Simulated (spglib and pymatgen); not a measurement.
## Sm2EuBeO5: one structure

An unreduced description of a crystal follows.

```
CELL_PARAMETERS angstrom
      7.14964     6.56484     9.54000
     -0.06559     6.56484     9.54000
      7.14964     0.00000     9.54000
ATOMIC_POSITIONS crystal
  Be 0.33678 0.37543 0.75121
  Be 0.41458 0.68363 0.16561
  Be 0.02858 0.18363 0.55161
  Be 0.72278 0.87543 0.36521
  Eu 0.64938 0.83603 0.20551
  Eu 0.26238 0.72303 0.55091
  Eu 0.48898 0.33603 0.36591
  Eu 0.10198 0.22303 0.71131
  O  0.67588 0.03633 0.21801
  O  0.76148 0.47743 0.34541
  O  0.13778 0.28813 0.42831
  O  0.65498 0.27093 0.44711
  O  0.31828 0.90363 0.07271
  O  0.51598 0.52283 0.05071
  O  0.24878 0.02283 0.31791
  O  0.98988 0.58163 0.57141
  O  0.07548 0.02273 0.69881
  O  0.43308 0.15543 0.84411
  O  0.65728 0.08163 0.90401
  O  0.68948 0.52273 0.08481
  O  0.09638 0.78813 0.46971
  O  0.50258 0.03623 0.59891
  O  0.06188 0.53633 0.83201
  O  0.09408 0.97743 0.01281
  O  0.06648 0.65543 0.21071
  O  0.23538 0.53623 0.86611
  O  0.68488 0.40363 0.70611
  O  0.61358 0.77093 0.48851
  Sm 0.05268 0.25763 0.03101
  Sm 0.94818 0.87593 0.36341
  Sm 0.50888 0.30143 0.07561
  Sm 0.80318 0.18313 0.55341
  Sm 0.24248 0.75763 0.84121
  Sm 0.11038 0.37593 0.20121
  Sm 0.69868 0.80143 0.88581
  Sm 0.64098 0.68313 0.71561
```

Problem. What is the symmetry of this crystal? Give space group, standard cell and sites.

Solution. Monoclinic, point group 2/m, Pearson symbol mP36; the primitive cell holds 36 atoms. Sites, in one of the equivalent choices of origin:

Space group P2₁/c (No. 14); a = 7.215 Å, b = 6.565 Å, c = 9.540 Å, α = γ = 90.00°, β = 90.39°

```tsv
atom	site	symmetry	x	y	z
Sm	4e	1	0.2496	0.0949	0.4777
Sm	4e	1	0.5225	0.0811	0.1761
Eu	4e	1	0.0208	0.5802	0.3273
Be	4e	1	0.2539	0.8070	0.0998
O	4e	1	0.2680	0.0207	0.0094
O	4e	1	0.2728	0.3337	0.2207
O	4e	1	0.0598	0.6930	0.0666
O	4e	1	0.5569	0.1833	0.4310
O	4e	1	0.7326	0.3664	0.2259
```

Coordinates from mp-560512 of the Materials Project (computed, not measured). (spglib and pymatgen; tolerance 0.01 Å.)
